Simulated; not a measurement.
**Habitual settings against a tight run: Mg5Pt (P1, 6 atoms in the cell)**

Self-consistent single point.

```
CELL_PARAMETERS angstrom
      5.26490    -1.66597     0.00000
      5.26490     1.66597     0.00000
     -2.57697     0.00000     6.90411
ATOMIC_POSITIONS crystal
  Mg 0.34115 0.32647 0.69759
  Mg 0.65577 0.66283 0.29504
  Mg 0.99124 0.01797 0.50757
  Mg 0.35727 0.36059 0.15183
  Mg 0.63403 0.65024 0.85573
  Pt 0.02053 0.98191 0.99224
```

Computed with LDA (PW92), PAW files made with PBE (plane waves).

Base settings: basis.ecutwfc = 30.9 Ry; kpoints.mp_grid.grid = 7 7 4; hamiltonian.xc = lda; hamiltonian.pseudopotentials = {kind: paw} (the program's default PAW files); scf.occupations.method = methfessel_paxton; scf.occupations.width = 0.0037 Ry.

Tight run (finer mesh or higher cutoff; not a proven limit): basis.ecutwfc: 30.9 Ry → 43.4 Ry; kpoints.mp_grid.grid: 7 7 4 → 10 10 6; scf.convergence.dr2_threshold: default (1e-07 eV) → 1e-09 eV. It gave Fermi level (on the code's own zero) 8.06 eV; pressure -3.60 GPa; largest force (vector length) 0.490 eV/Å.

Quick runs, as changes from the base:
- A: the base itself
- B: basis.ecutwfc: 30.9 Ry → 18.4 Ry; kpoints.mp_grid.grid: 7 7 4 → 6 6 6; kpoints.mp_grid.shift: default → 0.5 0.5 0.5; scf.convergence.dr2_threshold: default (1e-07 eV) → 0.001 eV
- C: basis.ecutwfc: 30.9 Ry → 15.4 Ry; kpoints.mp_grid.grid: 7 7 4 → 2 2 2; scf.occupations.width: 0.0037 Ry → 0.0147 Ry; scf.convergence.dr2_threshold: default (1e-07 eV) → 0.0001 eV
- D: basis.ecutwfc: 30.9 Ry → 24.6 Ry; kpoints.mp_grid.grid: 7 7 4 → 6 6 6; hamiltonian.xc: lda → pbesol [PBEsol]
- E: basis.ecutwfc: 30.9 Ry → 15.4 Ry; kpoints.mp_grid.grid: 7 7 4 → 4 4 4; kpoints.mp_grid.shift: default → 0.5 0.5 0.5; scf.convergence.dr2_threshold: default (1e-07 eV) → 0.0001 eV
- F: kpoints.mp_grid.grid: 7 7 4 → 4 4 4; hamiltonian.xc: lda → pbesol; scf.occupations.method: methfessel_paxton → gaussian; scf.occupations.width: 0.0037 Ry → 0.01 Ry [PBEsol]

Energies are extrapolated to zero smearing width, which holds to low order in the width alone.

Dashes: time of B, C, E, F, under 30 s; energy of D, F, another energy zero.

† marks runs with another functional, U, potentials or spin treatment: their distance from the tight run is not a convergence error alone.

The count of work is k-points × plane waves × bands × iterations; it is no time. Core times come from one kind of shared machine and are given to one figure; runs under 30 s give none.

Pressures in the table are the program's without its Pulay estimate, at a fixed set of plane waves; the tight run's value above holds the estimate.

The starting cell comes from a database of computed structures (which also holds hypothetical and non-ambient phases and stackings), without a prior relaxation at this level. Its atoms were displaced at random from the sites of space group no. 12. Spin polarisation is off. In the base run, with a pressure of about -4 GPa the cell is away from its equilibrium volume at this level.

```tsv
run	energy less tight (meV/atom)	pressure less tight (GPa)	largest miss in a force vector (eV/Å)	count of work / tight	core time / tight (rough)
A	2.1	-0.02	0.009	0.17	0.2
B	457.1	-25.63	0.056	0.058	–
C	2604.2	-103.08	0.114	0.0037	–
D†	–	1.41	0.127	0.14	0.2
E	2359.5	-102.26	0.135	0.017	–
F†	–	2.26	0.058	0.066	–
```

Among the runs at the tight run's level, the energy misses run from 2.1 to 2604.2 meV/atom.

Keys are those of the program.
